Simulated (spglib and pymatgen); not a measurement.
# TiAs$_{2}$ in Pnnm

Space group Pnnm (No. 58); a = 8.9408 Å, b = 13.2408 Å, c = 3.4924 Å, α = β = γ = 90.00°

```json
[
 {"atom": "Ti", "site": "4g", "symmetry": "..m", "x": "0.3273", "y": "0.0073", "z": "0.0000"},
 {"atom": "Ti", "site": "4g", "symmetry": "..m", "x": "0.5180", "y": "0.2474", "z": "0.0000"},
 {"atom": "As", "site": "4g", "symmetry": "..m", "x": "0.0120", "y": "0.4003", "z": "0.0000"},
 {"atom": "As", "site": "4g", "symmetry": "..m", "x": "0.2245", "y": "0.1976", "z": "0.0000"},
 {"atom": "As", "site": "4g", "symmetry": "..m", "x": "0.1137", "y": "0.0579", "z": "0.5000"},
 {"atom": "As", "site": "4g", "symmetry": "..m", "x": "0.8326", "y": "0.1641", "z": "0.0000"}
]
```

All Ti atoms are moved by 0.15 Å along [010], the rest is kept.

### Question
What space group results, and how do the sites split?

### Answer
Orthorhombic, point group mm2 (order 4, from 8), Pearson symbol oP24. Sites in one of the equivalent settings:

Space group Pmn2₁ (No. 31); a = 3.4924 Å, b = 8.9408 Å, c = 13.2408 Å, α = β = γ = 90.00°

```tsv
atom	site	symmetry	x	y	z
Ti	2a	m..	0.0000	0.4227	0.0040
Ti	2a	m..	0.0000	0.0773	0.0186
Ti	2a	m..	0.0000	0.2680	0.2587
Ti	2a	m..	0.0000	0.2320	0.7640
As	2a	m..	0.0000	0.7620	0.4003
As	2a	m..	0.5000	0.2620	0.0997
As	2a	m..	0.5000	0.4745	0.3024
As	2a	m..	0.0000	0.9745	0.1976
As	2a	m..	0.0000	0.1362	0.5579
As	2a	m..	0.0000	0.3638	0.4421
As	2a	m..	0.5000	0.0826	0.3359
As	2a	m..	0.0000	0.5826	0.1641
```

Structure: Materials Project mp-604647, relaxed with DFT. Worked out with spglib and pymatgen to 0.01 Å.
